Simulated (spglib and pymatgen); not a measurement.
# NaFe3O5 in Pnnm

Space group Pnnm (No. 58); a = 10.9189 Å, b = 11.8850 Å, c = 3.0314 Å, α = β = γ = 90.00°

```csv
atom,site,symmetry,x,y,z
Na,4g,..m,0.4580,0.2510,0.0000
Fe,4g,..m,0.2057,0.1176,0.5000
Fe,4g,..m,0.2202,0.3818,0.0000
Fe,2a,..2/m,0.0000,0.0000,0.0000
Fe,2d,..2/m,0.5000,0.0000,0.0000
O,4g,..m,0.0892,0.1477,0.0000
O,4g,..m,0.0423,0.3911,0.0000
O,4g,..m,0.3141,0.0409,0.0000
O,4g,..m,0.7635,0.2192,0.0000
O,4g,..m,0.3833,0.4570,0.0000
```

Q: List all atoms of the conventional cell.

A: 36 atoms, in fractional coordinates:

```json
[
 {"atom": "Na", "x": "0.0420", "y": "0.7510", "z": "0.5000"},
 {"atom": "Na", "x": "0.4580", "y": "0.2510", "z": "0.0000"},
 {"atom": "Na", "x": "0.5420", "y": "0.7490", "z": "0.0000"},
 {"atom": "Na", "x": "0.9580", "y": "0.2490", "z": "0.5000"},
 {"atom": "Fe", "x": "0.2057", "y": "0.1176", "z": "0.5000"},
 {"atom": "Fe", "x": "0.2943", "y": "0.6176", "z": "0.0000"},
 {"atom": "Fe", "x": "0.7057", "y": "0.3824", "z": "0.0000"},
 {"atom": "Fe", "x": "0.7943", "y": "0.8824", "z": "0.5000"},
 {"atom": "Fe", "x": "0.2202", "y": "0.3818", "z": "0.0000"},
 {"atom": "Fe", "x": "0.2798", "y": "0.8818", "z": "0.5000"},
 {"atom": "Fe", "x": "0.7202", "y": "0.1182", "z": "0.5000"},
 {"atom": "Fe", "x": "0.7798", "y": "0.6182", "z": "0.0000"},
 {"atom": "Fe", "x": "0.0000", "y": "0.0000", "z": "0.0000"},
 {"atom": "Fe", "x": "0.5000", "y": "0.5000", "z": "0.5000"},
 {"atom": "Fe", "x": "0.0000", "y": "0.5000", "z": "0.5000"},
 {"atom": "Fe", "x": "0.5000", "y": "0.0000", "z": "0.0000"},
 {"atom": "O", "x": "0.0892", "y": "0.1477", "z": "0.0000"},
 {"atom": "O", "x": "0.4108", "y": "0.6477", "z": "0.5000"},
 {"atom": "O", "x": "0.5892", "y": "0.3523", "z": "0.5000"},
 {"atom": "O", "x": "0.9108", "y": "0.8523", "z": "0.0000"},
 {"atom": "O", "x": "0.0423", "y": "0.3911", "z": "0.0000"},
 {"atom": "O", "x": "0.4577", "y": "0.8911", "z": "0.5000"},
 {"atom": "O", "x": "0.5423", "y": "0.1089", "z": "0.5000"},
 {"atom": "O", "x": "0.9577", "y": "0.6089", "z": "0.0000"},
 {"atom": "O", "x": "0.1859", "y": "0.5409", "z": "0.5000"},
 {"atom": "O", "x": "0.3141", "y": "0.0409", "z": "0.0000"},
 {"atom": "O", "x": "0.6859", "y": "0.9591", "z": "0.0000"},
 {"atom": "O", "x": "0.8141", "y": "0.4591", "z": "0.5000"},
 {"atom": "O", "x": "0.2365", "y": "0.7808", "z": "0.0000"},
 {"atom": "O", "x": "0.2635", "y": "0.2808", "z": "0.5000"},
 {"atom": "O", "x": "0.7365", "y": "0.7192", "z": "0.5000"},
 {"atom": "O", "x": "0.7635", "y": "0.2192", "z": "0.0000"},
 {"atom": "O", "x": "0.1167", "y": "0.9570", "z": "0.5000"},
 {"atom": "O", "x": "0.3833", "y": "0.4570", "z": "0.0000"},
 {"atom": "O", "x": "0.6167", "y": "0.5430", "z": "0.0000"},
 {"atom": "O", "x": "0.8833", "y": "0.0430", "z": "0.5000"}
]
```

The structure is the DFT-relaxed one (GGA, GGA+U or r2SCAN) of Materials Project entry mp-505170. Analysis: spglib and pymatgen, 0.01 Å.
